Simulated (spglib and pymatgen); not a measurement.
```cif
data_Nb8Ni2S16
_chemical_formula_sum 'Nb8 Ni2 S16'
_space_group_name_H-M_alt 'P63/mmc'
_space_group_IT_number 194
_space_group_name_Hall '-P 6c 2c'
_cell_length_a 6.71282
_cell_length_b 6.71282
_cell_length_c 11.99779
_cell_angle_alpha 90.000
_cell_angle_beta 90.000
_cell_angle_gamma 120.000
loop_
_atom_site_label
_atom_site_type_symbol
_atom_site_symmetry_multiplicity
_atom_site_Wyckoff_symbol
_atom_site_fract_x
_atom_site_fract_y
_atom_site_fract_z
_atom_site_occupancy
Nb1 Nb 2 b 0.00000 0.00000 0.25000 1
Nb2 Nb 6 h 0.50710 0.01420 0.25000 1
Ni1 Ni 2 a 0.00000 0.00000 0.00000 1
S1 S 4 f 0.66667 0.33333 0.11597 1
S2 S 12 k 0.16668 0.33336 0.12027 1
```

Decompose the zone-centre vibrations into irreducible representations and say which are IR or Raman active.

Point group 6/mmm, 26 atoms in the primitive cell, 78 modes. Γ = 4A1g + 2A2g + 5B1g + B2g + 5E1g + 7E2g + A1u + 6A2u + 2B1u + 5B2u + 8E1u + 6E2u. Acoustic: A2u + E1u. IR active: 5A2u + 7E1u. Raman active: 4A1g + 5E1g + 7E2g. Silent: 2A2g + 5B1g + B2g + A1u + 2B1u + 5B2u + 6E2u. (Labels as in phonopy's character tables, standard setting.)

Coordinates from mp-1192540 of the Materials Project (computed, not measured). (spglib and pymatgen; tolerance 0.01 Å.)
